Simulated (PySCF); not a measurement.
Gas-phase reaction: 3 SiI2 + Si(OH)4 = 2 SiHI3 + 2 SiO2 + 2 H

Energies from PySCF, thermal terms from the rigid-rotor harmonic-oscillator model, ideal gas at 1 bar. † marks an energy on the PBE0/def2-TZVP geometry and frequencies. MP2 and CCSD(T) freeze the core. Open shells (unrestricted): H (multiplicity 2); the rest are closed-shell singlets. I: scalar-relativistic def2 core potential, no spin-orbit coupling. MP2 isn't extrapolated to the basis-set limit; its ΔH°(298 K) is 674.5 kJ in def2-SVP and 665.9 kJ in def2-TZVPP. CCSD(T) isn't extrapolated to the basis-set limit; its ΔH°(298 K) is 772.8 kJ in def2-SVP and 767.1 kJ in def2-TZVPP. The harmonic model lacks anharmonicity and excited electronic states, which grow with temperature; levels with a mode under 35 cm⁻¹ are left out. Internal rotation in Si(OH)4 is treated as a harmonic vibration of one conformer, which makes the entropy rough. Soft modes under 120 cm⁻¹ make the harmonic entropy rough for SiI2, SiHI3. Warning, large T1 diagnostic: SiO2 (CCSD(T)/def2-TZVPP†).

ΔH° and ΔS° at 298 K: BLYP/def2-TZVP† 736 kJ, 150 J/K; CCSD(T)/def2-TZVPP† 767 kJ, 150 J/K; M06-2X/def2-TZVP† 843 kJ, 150 J/K; MP2/def2-SVP† 674 kJ, 150 J/K.

Task: With the heat capacities included, give log10 K (1 bar) at 500, 800, 1400, 1600, 1800 K from BLYP/def2-TZVP†, CCSD(T)/def2-TZVPP†, M06-2X/def2-TZVP†, MP2/def2-SVP†.

Result: 
| T (K) | BLYP/def2-TZVP† | CCSD(T)/def2-TZVPP† | M06-2X/def2-TZVP† | MP2/def2-SVP† |
|---|---|---|---|---|
| 500 | -69.0 | -72.2 | -80.2 | -62.5 |
| 800 | -39.9 | -41.9 | -46.9 | -35.9 |
| 1400 | -18.9 | -20.1 | -22.9 | -16.6 |
| 1600 | -15.4 | -16.4 | -18.9 | -13.4 |
| 1800 | -12.6 | -13.5 | -15.7 | -10.8 |
